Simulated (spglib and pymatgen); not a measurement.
```yaml
crystal:
  lattice:
    - [0.00000, 3.24309, 3.24309]
    - [3.24309, 0.00000, 3.24309]
    - [3.24309, 3.24309, 0.00000]
  atoms:
    - { symbol: Sn, position: [0.75000, 0.75000, 0.75000] }
    - { symbol: Sn, position: [0.25000, 0.25000, 0.25000] }
    - { symbol: Pt, position: [0.00000, 0.00000, 0.00000] }
```

**Question.** Determine the space group and list the independent atoms.

**Answer.** Cubic, point group m-3m, Pearson symbol cF12; the primitive cell holds 3 atoms. Sites, in one of the equivalent choices of origin:

Space group Fm-3m (No. 225); a = b = c = 6.486 Å, α = β = γ = 90.00°

```csv
atom,site,symmetry,x,y,z
Sn,8c,-43m,0.2500,0.2500,0.2500
Pt,4a,m-3m,0.0000,0.0000,0.0000
```

Structure: Materials Project mp-19962, relaxed with DFT. Worked out with spglib and pymatgen to 0.01 Å.
